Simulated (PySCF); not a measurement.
Input file for PySCF: R-M06-2X/6-31G* on C2H6Ge (SMILES [CH3][Ge][CH3]), a point of a torsion scan.

```python
from pyscf import gto, scf, dft, mp
from pyscf.data.elements import chemcore

mol = gto.M(
    atom='''
    C     1.48732984   -0.03850450    0.07790672
    Ge    0.09930026    0.35334540   -1.35779239
    C    -1.48381233   -0.30829088   -0.26900885
    H     1.98300331   -0.97985853   -0.16453650
    H     2.26467267    0.72552750    0.09855260
    H     1.06887014   -0.12803382    1.07811086
    H    -1.29977181   -1.31136822    0.11411600
    H    -2.41175789   -0.32849767   -0.83936974
    H    -1.63467711    0.34747862    0.58868513
    ''',
    basis='6-31g*',
    cart=True,
    charge=0, spin=0, verbose=3, max_memory=1800)
mf = dft.RKS(mol, xc='m062x')
mf.conv_tol = 1e-8
mf.max_cycle = 100
mf.kernel()
if not mf.converged:
    mf = mf.newton().run(mf.mo_coeff, mf.mo_occ)
```

Output:

```
converged SCF energy = -2156.45974935855
```

The run converged.

Cost: very roughly 80 core-seconds.
